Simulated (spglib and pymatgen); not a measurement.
**Tb$_{3}$CuSiS$_{7}$: a form to analyse**

Here is the system:

```xyz
24
Lattice="9.9449 0.0000 0.0000 -4.9725 8.6126 0.0000 0.0000 0.0000 5.7055" Properties=species:S:1:pos:R:3 pbc="T T T"
Tb     2.5777     6.6223     4.2684
Tb     5.4987     5.5435     1.4157
Tb    -2.0514     7.5337     4.2684
Tb     2.3948     1.9903     1.4157
Tb    -0.5262     3.0691     4.2684
Tb     7.0239     1.0788     1.4157
Si     4.9725     2.8709     4.7737
Si     0.0000     5.7417     1.9209
Cu     0.0000     0.0000     3.9967
Cu     0.0000     0.0000     1.1440
S      0.0000     5.7417     5.5158
S      4.9725     2.8709     2.6630
S      1.5217     4.4949     2.7762
S      6.8131     3.5653     5.6290
S      0.3189     7.6829     2.7762
S      3.4508     4.1177     5.6290
S     -1.8406     5.0473     2.7762
S      4.6535     0.9296     5.6290
S      3.2419     7.1874     1.2747
S      5.3415     6.4013     4.1275
S     -2.8729     7.8265     1.2747
S      1.7305     1.4252     4.1275
S     -0.3690     2.2113     1.2747
S      7.8454     0.7861     4.1275
```

### Question
Determine the space group and list the independent atoms.

### Answer
Hexagonal, point group 6, Pearson symbol hP24; the primitive cell holds 24 atoms. Sites, in one of the equivalent choices of origin:

Space group P6₃ (No. 173); a = b = 9.9449 Å, c = 5.7055 Å, α = β = 90.00°, γ = 120.00°

| atom | site | symmetry | x | y | z |
|---|---|---|---|---|---|
| Tb | 6c | 1 | 0.3563 | 0.2311 | 0.2481 |
| Si | 2b | 3.. | 0.3333 | 0.6667 | 0.3367 |
| Cu | 2a | 3.. | 0.0000 | 0.0000 | 0.2005 |
| S | 2b | 3.. | 0.6667 | 0.3333 | 0.4667 |
| S | 6c | 1 | 0.1079 | 0.5860 | 0.4866 |
| S | 6c | 1 | 0.0913 | 0.2567 | 0.2234 |

The structure is the DFT-relaxed one (GGA, GGA+U or r2SCAN) of Materials Project entry mp-560501. Worked out with spglib and pymatgen to 0.01 Å.
